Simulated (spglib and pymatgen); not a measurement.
**Gd2SnAu2: a form to analyse**

Space group P4/mbm (No. 127); a = b = 7.958 Å, c = 3.794 Å, α = β = γ = 90.00°

```
atom  site  symmetry       x       y       z
----  ----  --------  ------  ------  ------
Gd      4h      m.2m  0.1719  0.3281  0.5000
Sn      2a     4/m..  0.0000  0.0000  0.0000
Au      4g      m.2m  0.3739  0.1261  0.0000
```

Q: Which lines does a powder of this crystal give with Cu Kα radiation (λ = 1.54184 Å)?

A: Simulated powder pattern, Cu Kα, λ = 1.54184 Å (kinematic, ideal powder, no thermal factors, no anomalous dispersion; the 30 strongest lines at most, above 1 %, up to 2θ = 90°):

| 2θ (°) | I/Imax (%) | hkl |
|---|---|---|
| 15.75 | 13 | (110) |
| 23.45 | 5.4 | (001) |
| 31.80 | 5.5 | (220) |
| 32.61 | 18 | (201) |
| 34.55 | 100 | (211) |
| 35.68 | 38 | (310) |
| 40.88 | 11 | (320) |
| 43.13 | 6.3 | (311) |
| 45.59 | 7.1 | (400) |
| 47.08 | 4.8 | (410) |
| 47.67 | 9.8 | (321) |
| 47.95 | 13 | (002) |
| 48.53 | 5.9 | (330) |
| 53.25 | 7.7 | (411) |
| 61.18 | 16 | (312) |
| 64.56 | 10 | (511) |
| 64.80 | 5.7 | (322) |
| 66.46 | 4.6 | (440) |
| 68.09 | 13 | (521) |
| 68.32 | 4.4 | (402) |
| 69.47 | 3.0 | (412) |
| 70.61 | 3.9 | (332) |
| 71.53 | 5.2 | (441) |
| 72.20 | 2.6 | (610) |
| 73.78 | 3.3 | (531) |
| 79.53 | 3.0 | (512)+(203) |
| 80.40 | 2.8 | (621) |
| 80.62 | 9.1 | (213) |
| 86.03 | 5.6 | (442)+(313) |
| 89.69 | 3.7 | (720) |

The structure is the DFT-relaxed one (GGA, GGA+U or r2SCAN) of Materials Project entry mp-1080661. By spglib and pymatgen, symprec 0.01 Å.
